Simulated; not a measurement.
Band structure of the (001) slab of Ti (cut from a parent of space group no. 194; 4 atoms in the cell).

```
CELL_PARAMETERS angstrom
      2.93221     0.00000     0.00000
     -1.46610     2.53937     0.00000
      0.00000     0.00000    16.96130
ATOMIC_POSITIONS crystal
  Ti 0.33333 0.66667 0.29479
  Ti 0.66667 0.33333 0.43160
  Ti 0.33333 0.66667 0.56841
  Ti 0.66667 0.33333 0.70521
```

Method: PBE (plane waves, PAW).

Settings: basis.ecutwfc = 30.9 Ry; kpoints.mp_grid.grid = 9 9 1; hamiltonian.xc = pbe; hamiltonian.pseudopotentials = {kind: paw} (the program's default PAW files); scf.occupations.method = gaussian; scf.occupations.width = 0.02 Ry; kpoints.band_path.path = [[0.0, 0.0, 0.0], [0.5, 0.0, 0.0], [0.33333333, 0.33333333, 0.0], [0.0, 0.0, 0.0]]; kpoints.band_path.npoints = 8.

The starting cell comes from a database of computed structures (which also holds hypothetical and non-ambient phases and stackings), without a prior relaxation at this level. The slab is cut from that crystal, and its faces are unrelaxed. Its lattice was rescaled in the plane by a random factor within 2.5 % of one. Spin polarisation is off.

Levels in eV from the Fermi level, bands 20 to 27:
```json
[
 {"point": "Γ", "20": "-2.81", "21": "-0.16", "22": "0.00", "23": "0.34", "24": "0.59", "25": "0.71", "26": "0.71", "27": "0.76"},
 {"point": "M", "20": "-1.96", "21": "-1.40", "22": "-1.02", "23": "-0.79", "24": "0.08", "25": "0.48", "26": "0.77", "27": "1.09"},
 {"point": "K", "20": "-1.24", "21": "-1.23", "22": "-0.69", "23": "-0.69", "24": "-0.05", "25": "-0.05", "26": "0.10", "27": "0.12"}
]
```

Bands cross the Fermi level along this path, so the cell is metallic at this level.

Keys are those of the program.
